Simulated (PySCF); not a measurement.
Gas-phase reaction: ZrCl4.H2O + O3 = ZrO2 + 4 Cl + H2O2

Method: PySCF energies (xtb for GFN2) plus ideal-gas RRHO corrections (1 bar). S°(298 K) at PBE0/def2-TZVP differs from the NASA 1993 table for ZrO2 (-6 J/mol/K), H2O2 (-8 J/mol/K); whether the harmonic model or the table's entry is off was not settled. † marks an energy on the PBE0/def2-TZVP geometry and frequencies; other levels use their own. MP2 and CCSD(T) freeze the core. Open shells (unrestricted): Cl (multiplicity 2, electronic degeneracy 6); the rest are closed-shell singlets. GFN2 has no spin-polarisation term. Spin-orbit splitting is ignored; it lowers the true energy and changes the entropy of Cl. B3LYP is the form with VWN-RPA correlation. Zr: scalar-relativistic def2 core potential, no spin-orbit coupling. No R ln 2 is added for the mirror-image form of H2O2. Adducts (ZrCl4.H2O) have no counterpoise correction, and HF, PBE, BLYP, B3LYP and PBE0 lack dispersion. ZrCl4.H2O: computed as isolated molecules; such fragments, hydroxides, amides, oligomers or adducts are transient or little studied in the gas. MP2 isn't extrapolated to the basis-set limit; its ΔH°(298 K) is 1060.5 kJ in def2-SVP and 1109.7 kJ in def2-TZVPP. CCSD(T) isn't extrapolated to the basis-set limit. The harmonic model lacks anharmonicity and excited electronic states, which grow with temperature; levels with a mode under 35 cm⁻¹ are left out. Strong static correlation: O3. Internal rotation in H2O2 is treated as a harmonic vibration of one conformer, which makes the entropy rough. Soft modes under 120 cm⁻¹ make the harmonic entropy rough for ZrCl4.H2O. Warning, large T1 diagnostic: O3, ZrO2 (CCSD(T)/def2-SVP†). Warning, point group unlike the PBE0 one: H2O2 (GFN2-xTB).

| level | ΔE electronic, kJ | ΔH°(298 K), kJ | ΔS°(298 K), J/K | ΔG°(800 K), kJ |
|---|---|---|---|---|
| B3LYP/def2-TZVP† | 1036 | 1027 | 488 | 641 |
| BLYP/def2-TZVP† | 1040 | 1031 | 488 | 645 |
| CCSD(T)/def2-SVP† | 1053 | 1044 | 488 | 658 |
| GFN2-xTB | 1428 | 1420 | 477 | 1042 |
| MP2/def2-SVP† | 1069 | 1060 | 488 | 674 |
| PBE/def2-SVP | 1204 | 1196 | 488 | 809 |
| r2SCAN/def2-TZVP† | 1145 | 1137 | 488 | 750 |
| LDA/def2-TZVP† | 1360 | 1352 | 488 | 965 |
| ωB97M-V/def2-TZVP† | 1118 | 1110 | 488 | 723 |
| ωB97X-V/def2-TZVP† | 1111 | 1103 | 488 | 716 |
ΔH° is lowest at B3LYP/def2-TZVP† and highest at GFN2-xTB. No reference value is set beside these.
